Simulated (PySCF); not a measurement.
Gas-phase reaction: 3 i-Si4H10 + 2 Br2 = 5 Si2H6 + 2 SiBr2

Computed with PySCF and rigid-rotor harmonic-oscillator thermochemistry at 1 bar. † marks an energy on the PBE0/def2-TZVP geometry and frequencies; other levels use their own. MP2 and CCSD(T) freeze the core. 6-31G* has spherical d functions here. All species are closed-shell singlets. B3LYP is the form with VWN-RPA correlation. Br: all electrons, no relativistic terms. MP2 isn't extrapolated to the basis-set limit; its ΔH°(298 K) is -242.9 kJ in def2-SVP and -243.0 kJ in def2-TZVPP. CCSD(T) isn't extrapolated to the basis-set limit. The harmonic model lacks anharmonicity and excited electronic states, which grow with temperature; levels with a mode under 35 cm⁻¹ are left out. Internal rotation in i-Si4H10, Si2H6 is treated as a harmonic vibration of one conformer, which makes the entropy rough.

ΔH° and ΔS° at 298 K: B3LYP/def2-TZVP† -271 kJ, 264 J/K; CCSD(T)/def2-SVP† -238 kJ, 264 J/K; HF/6-31G* -293 kJ, 262 J/K; MP2/def2-TZVPP† -243 kJ, 264 J/K; PBE/def2-TZVP† -208 kJ, 264 J/K; r2SCAN/def2-TZVP† -206 kJ, 264 J/K.

Question: With the heat capacities included, give log10 K (1 bar) at 800, 1000, 1200, 1600, 2000 K from B3LYP/def2-TZVP†, CCSD(T)/def2-SVP†, HF/6-31G*, MP2/def2-TZVPP†, PBE/def2-TZVP†, r2SCAN/def2-TZVP†.

Answer: 
```json
[
 {"T (K)": "800", "B3LYP/def2-TZVP†": "30.7", "CCSD(T)/def2-SVP†": "28.6", "HF/6-31G*": "32.1", "MP2/def2-TZVPP†": "28.9", "PBE/def2-TZVP†": "26.6", "r2SCAN/def2-TZVP†": "26.5"},
 {"T (K)": "1000", "B3LYP/def2-TZVP†": "26.9", "CCSD(T)/def2-SVP†": "25.2", "HF/6-31G*": "28.0", "MP2/def2-TZVPP†": "25.5", "PBE/def2-TZVP†": "23.6", "r2SCAN/def2-TZVP†": "23.5"},
 {"T (K)": "1200", "B3LYP/def2-TZVP†": "24.3", "CCSD(T)/def2-SVP†": "22.8", "HF/6-31G*": "25.2", "MP2/def2-TZVPP†": "23.1", "PBE/def2-TZVP†": "21.5", "r2SCAN/def2-TZVP†": "21.5"},
 {"T (K)": "1600", "B3LYP/def2-TZVP†": "20.8", "CCSD(T)/def2-SVP†": "19.8", "HF/6-31G*": "21.5", "MP2/def2-TZVPP†": "19.9", "PBE/def2-TZVP†": "18.8", "r2SCAN/def2-TZVP†": "18.7"},
 {"T (K)": "2000", "B3LYP/def2-TZVP†": "18.7", "CCSD(T)/def2-SVP†": "17.8", "HF/6-31G*": "19.2", "MP2/def2-TZVPP†": "17.9", "PBE/def2-TZVP†": "17.0", "r2SCAN/def2-TZVP†": "17.0"}
]
```
